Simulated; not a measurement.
We look at the energy of the reaction as written. Reaction: cell B → cell A. Negative: the products are lower in energy.

Cell A: a sheet of composition Pt2Te4, 6 atoms, square cell of 6.45 Å (41.6 Å²), symmetry P-42₁m within 0.02 Å, 1.7 Å thick under 17 Å of vacuum, in-plane vectors relaxed; planes from bottom to top: Te2 | Pt2 | Te2; a model cell; spin state with PBE: run without spin, k-point mesh 6×6×1.
```yaml
crystal:
  lattice:
    - [6.44767, 0.00000, 0.00000]
    - [0.00000, 6.44767, 0.00000]
    - [0.00000, 0.00000, 18.61000]
  atoms:
    - { symbol: Pt, position: [0.00000, 0.00000, 0.50000] }
    - { symbol: Pt, position: [0.50000, 0.50000, 0.50000] }
    - { symbol: Te, position: [0.15913, 0.65913, 0.54679] }
    - { symbol: Te, position: [0.84087, 0.34087, 0.54679] }
    - { symbol: Te, position: [0.34087, 0.15913, 0.45321] }
    - { symbol: Te, position: [0.65913, 0.84087, 0.45321] }
```

Cell B: a sheet of composition Pt2Te4, 6 atoms, rectangular cell of 6.12 × 6.42 Å (39.3 Å²), symmetry P2₁/c within 0.02 Å, 1.7 Å thick under 16 Å of vacuum, in-plane vectors relaxed; planes from bottom to top: Te2 | Pt2 | Te2; a model cell; spin state with PBE: run without spin, k-point mesh 6×6×1.
```xyz
6
Lattice="6.1233 0.0000 0.0000 0.0000 6.4223 0.0000 0.0000 0.0000 17.6882" Properties=species:S:1:pos:R:3 pbc="T T T"
Pt     3.0617     0.0000     8.8441
Pt     0.0000     3.2111     8.8441
Te     5.3974     5.5734     9.7022
Te     0.7259     0.8489     7.9860
Te     2.3358     4.0601     7.9860
Te     3.7876     2.3622     9.7022
```

All numbers come from an electronic-structure code, plane waves with PAW, the program's default PAW set, cutoff 420 eV, 500 eV for r2SCAN. The structures are at rest with PBE; other levels are single points on them. HSE06 runs on coarser k-point meshes, mended by the PBE difference between the two meshes. Neutral cells; Fermi-Dirac smearing of at most 0.05 eV in the solids, energies taken to zero width. The lattices are those relaxed with PBE, so at other levels the solids can be strained, which adds to the spread. A dispersion term (D3(BJ), or D4 for r2SCAN) was computed beside these levels and is taken off wherever the name lacks it. Nuclei at rest; no vibrational terms. Cells are local rest points, mostly with their start's symmetry. Spin-orbit coupling is left out. The cells' k-point meshes differ in density, so the last digit is unsettled. Cell A has symmetry P-42₁m within 0.02 Å and got no random move, so less symmetric positions, which may lie lower, weren't tried. Cell B has symmetry P2₁/c within 0.02 Å and got no random move, so less symmetric positions, which may lie lower, weren't tried.

Q: Predict the value from HSE06.

A: 0.41 eV, for cell B → cell A.

Q: List the value at the remaining levels and say how far they part.

A: 
```csv
Level,value (eV),less HSE06
PBE,0.16,-0.25
r2SCAN,0.23,-0.18
```

The levels shown span 0.25 eV, from PBE (0.16) to HSE06 (0.41).
